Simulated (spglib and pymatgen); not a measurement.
## K2SmBr5 in Pnma

Space group Pnma (No. 62); a = 13.3686 Å, b = 9.1049 Å, c = 8.4366 Å, α = β = γ = 90.00°

| atom | site | symmetry | x | y | z |
|---|---|---|---|---|---|
| K | 8d | 1 | 0.1725 | 0.0034 | 0.9462 |
| Sm | 4c | .m. | 0.0057 | 0.2500 | 0.4218 |
| Br | 4c | .m. | 0.1797 | 0.2500 | 0.6275 |
| Br | 8d | 1 | 0.0772 | 0.5445 | 0.3333 |
| Br | 4c | .m. | 0.0088 | 0.2500 | 0.0736 |
| Br | 4c | .m. | 0.2951 | 0.2500 | 0.1626 |

Question: Do the factor-group analysis of the Γ-point phonons.

Answer: Point group mmm, 32 atoms in the primitive cell, 96 modes. Γ = 14Ag + 10B1g + 14B2g + 10B3g + 10Au + 14B1u + 10B2u + 14B3u. Acoustic: B1u + B2u + B3u. IR active: 13B1u + 9B2u + 13B3u. Raman active: 14Ag + 10B1g + 14B2g + 10B3g. Silent: 10Au. (Labels as in phonopy's character tables, standard setting.)

The structure is the DFT-relaxed one (GGA, GGA+U or r2SCAN) of Materials Project entry mp-1211730. Analysis: spglib and pymatgen, 0.01 Å.
